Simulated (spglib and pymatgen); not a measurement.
**La5Ga3: one structure**

La5Ga3: tetragonal, a = 8.0542 Å, b = 8.0542 Å, c = 14.8151 Å, α = 90.00°, β = 90.00°, γ = 90.00°.

### Question
Compute d for (120) and (130) and their interplanar angle.

### Answer
d(120) = 3.602 Å, d(130) = 2.547 Å, angle between normals 8.1°; both lie in the zone [001].

### Question
Compute d for (2 -1 0) and (010) and their interplanar angle.

### Answer
d(2 -1 0) = 3.602 Å, d(010) = 8.054 Å, angle between normals 116.6°; both lie in the zone [001].

### Question
Give the spacings of the planes (302) and (2 -2 3) and the angle between them.

### Answer
d(302) = 2.524 Å, d(2 -2 3) = 2.467 Å, angle between normals 41.7°; both lie in the zone [4 -5 -6].

The structure is the DFT-relaxed one (GGA, GGA+U or r2SCAN) of Materials Project entry mp-672217. Analysis: spglib and pymatgen, 0.01 Å.
